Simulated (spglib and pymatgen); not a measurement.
```cif
data_Al6Fe45Sm6
_chemical_formula_sum 'Sm6 Al6 Fe45'
_space_group_name_H-M_alt 'R-3m :H'
_space_group_IT_number 166
_space_group_name_Hall '-R 3 2"'
_cell_length_a 8.48891
_cell_length_b 8.48891
_cell_length_c 12.55778
_cell_angle_alpha 90.000
_cell_angle_beta 90.000
_cell_angle_gamma 120.000
loop_
_atom_site_label
_atom_site_type_symbol
_atom_site_symmetry_multiplicity
_atom_site_Wyckoff_symbol
_atom_site_fract_x
_atom_site_fract_y
_atom_site_fract_z
_atom_site_occupancy
Sm1 Sm 6 c 0.00000 0.00000 0.34677 1
Al1 Al 6 c 0.00000 0.00000 0.10179 1
Fe1 Fe 9 d 0.50000 0.50000 0.50000 1
Fe2 Fe 18 f 0.00000 0.29064 0.00000 1
Fe3 Fe 18 h 0.50026 0.00053 0.15859 1
```

Task: Decompose the zone-centre vibrations into irreducible representations and say which are IR or Raman active.

Result: Point group -3m, 19 atoms in the primitive cell, 57 modes. Γ = 5A1g + 3A2g + 8Eg + 3A1u + 8A2u + 11Eu. Acoustic: A2u + Eu. IR active: 7A2u + 10Eu. Raman active: 5A1g + 8Eg. Silent: 3A2g + 3A1u. (Labels as in phonopy's character tables, standard setting.)

The structure is the DFT-relaxed one (GGA, GGA+U or r2SCAN) of Materials Project entry mp-1188423. Worked out with spglib and pymatgen to 0.01 Å.
